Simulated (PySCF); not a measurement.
Gas-phase reaction: 2 HSiNH₂ = NH₃ + SiH₃ + SiN

Method: PySCF energies (xtb for GFN2) plus ideal-gas RRHO corrections (1 bar). † marks an energy on the PBE0/def2-TZVP geometry and frequencies; other levels use their own. 6-31G* has spherical d functions here. Open shells (unrestricted): SiH₃ (multiplicity 2), SiN (multiplicity 2); the rest are closed-shell singlets. GFN2 has no spin-polarisation term. B3LYP is the form with VWN-RPA correlation. HSiNH₂: computed as isolated molecules; such fragments, hydroxides, amides, oligomers or adducts are transient or little studied in the gas. The harmonic model lacks anharmonicity and excited electronic states, which grow with temperature; levels with a mode under 35 cm⁻¹ are left out. Internal rotation in HSiNH₂ is treated as a harmonic vibration of one conformer, which makes the entropy rough.

ΔH° and ΔS° at 298 K: B3LYP/6-31G* 400 kJ, 135 J/K; B3LYP/def2-TZVP† 401 kJ, 135 J/K; BLYP/def2-TZVP† 375 kJ, 135 J/K; GFN2-xTB 283 kJ, 127 J/K; M06-2X/def2-TZVP† 434 kJ, 135 J/K.

With the heat capacities included, give log10 K (1 bar) at 500, 800, 1000, 1200, 2500 K from B3LYP/6-31G*, B3LYP/def2-TZVP†, BLYP/def2-TZVP†, GFN2-xTB, M06-2X/def2-TZVP†.


```csv
T (K),B3LYP/6-31G*,B3LYP/def2-TZVP†,BLYP/def2-TZVP†,GFN2-xTB,M06-2X/def2-TZVP†
500,-34.7,-34.8,-32.1,-23.0,-38.2
800,-19.0,-19.1,-17.5,-12.0,-21.3
1000,-13.9,-13.9,-12.6,-8.4,-15.6
1200,-10.4,-10.5,-9.4,-6.0,-11.9
2500,-1.6,-1.6,-1.1,0.1,-2.3
```
